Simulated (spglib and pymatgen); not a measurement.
Space group I4/mmm (No. 139); a = b = 9.1111 Å, c = 9.2292 Å, α = β = γ = 90.00°

```tsv
atom	site	symmetry	x	y	z
Cs	4d	-4m2	0.0000	0.5000	0.2500
Pd	2a	4/mmm	0.0000	0.0000	0.0000
I	8h	m.2m	0.2057	0.2057	0.0000
I	4e	4mm	0.0000	0.0000	0.3448
```

**Question.** With the formal charges Cs +1, Pd +4, I -1, give the electrostatic site potentials and the Ewald energy per formula unit.

**Answer.** Ewald energy -81.20 eV per Cs2PdI6 (-7835 kJ/mol). Potentials: Cs (4d) -6.42 V, Pd (2a) -25.23 V, I (8h) 9.75 V, I (4e) 4.83 V (zero of potential: the cell average). This is the point-charge term alone, without repulsion, polarisation or covalency.

Coordinates from mp-29806 of the Materials Project (computed, not measured). Worked out with spglib and pymatgen to 0.01 Å.
